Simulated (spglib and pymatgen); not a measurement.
Film: HfNiAs, Pnma (No. 62), a = 6.4140 Å, b = 3.8351 Å, c = 7.2644 Å, α = β = γ = 90.00°.

Substrate: Si, Fd-3m, origin choice 1 (No. 227), a = b = c = 5.4437 Å, α = β = γ = 90.00°; face (110).

Question: How well do low-index faces of HfNiAs match Si (110)? Give a small common cell within about 3 % in length and 1 % in angle.

Answer: Several could match; the one computed here: lattice matching after Zur and McGill, cells up to 250 Å², about 3 % in length and 1 % in angle, strain as put on the film; geometry alone, chemistry at the interface ignored.

```tsv
film face	film meshes	substrate meshes	area (Å²)	side 1 (Å)	side 2 (Å)	angle (°)	strain 1 (%)	strain 2 (%)
(100)	3	4	83.8	3.85	21.77	90.0	+0.4	-0.1
(010)	none	–	–	–	–	–	–	–
(001)	5	6	125.7	3.85	32.66	90.0	+0.4	+1.8
(110)	3	8	167.6	7.70	21.77	90.0	+3.0	-0.1
```

Si: Structure: Materials Project mp-149, relaxed with DFT.

Structure: Materials Project mp-1212191, relaxed with DFT. By spglib and pymatgen, symprec 0.01 Å.
